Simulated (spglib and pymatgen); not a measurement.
Here is the system:

```xyz
14
Lattice="-4.9611 4.9611 4.9611 4.9611 -4.9611 4.9611 4.9611 4.9611 -4.9611" Properties=species:S:1:pos:R:3 pbc="T T T"
La     4.2629     0.6982    -0.6982
La     3.1788     3.1788     3.1788
La     0.6982    -0.6982     4.2629
La     1.7823     6.7434    -1.7823
La    -0.6982     4.2629     0.6982
La    -1.7823     1.7823     6.7434
La     0.6982     0.6982     0.6982
La     6.7434    -1.7823     1.7823
Bi     2.4805     3.7208     0.0000
Bi     1.2403     0.0000     7.4416
Bi     7.4416     1.2403     0.0000
Bi     3.7208     0.0000     2.4805
Bi     0.0000     2.4805     3.7208
Bi     0.0000     7.4416     1.2403
```

Problem. Determine the space group and list the independent atoms.

Solution. Cubic, point group -43m, Pearson symbol cI28; the primitive cell holds 14 atoms. Sites, in one of the equivalent choices of origin:

Space group I-43d (No. 220); a = b = c = 9.9222 Å, α = β = γ = 90.00°

```tsv
atom	site	symmetry	x	y	z
La	16c	.3.	0.0704	0.0704	0.0704
Bi	12a	-4..	0.0000	0.2500	0.3750
```

The structure is the DFT-relaxed one (GGA, GGA+U or r2SCAN) of Materials Project entry mp-23187. By spglib and pymatgen, symprec 0.01 Å.
